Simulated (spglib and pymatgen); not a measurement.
## V2MoO8: one structure

Space group Cm (No. 8); a = 18.9604 Å, b = 3.6473 Å, c = 4.1598 Å, α = γ = 90.00°, β = 90.17°

```tsv
atom	site	symmetry	x	y	z
V	2a	m	0.3370	0.5000	0.8910
V	2a	m	0.2154	0.0000	0.1004
Mo	2a	m	0.0267	0.0000	0.9061
O	2a	m	0.3172	0.0000	0.9893
O	2a	m	0.2346	0.5000	0.0039
O	2a	m	0.3375	0.5000	0.5063
O	2a	m	0.2135	0.0000	0.4849
O	2a	m	0.4279	0.5000	0.9873
O	2a	m	0.1245	0.0000	0.9930
O	2a	m	0.0266	0.0000	0.5001
O	2a	m	0.0259	0.5000	0.0027
```

### Question
List the spots of the zero-order Laue zone for the beam along [210].

### Answer
one of each Friedel pair, out to 0.96 1/Å (kinematic intensities, thin crystal, no double diffraction; above 0.5 % of the strongest):

```
hkl  g (1/Å)  d (Å)  I (%)
---  -------  -----  -----
001    0.240  4.160    100
002    0.481  2.080     57
003    0.721  1.387    2.6
004    0.962  1.040    0.9
```

Structure: Materials Project mp-1216790, relaxed with DFT. By spglib and pymatgen, symprec 0.01 Å.
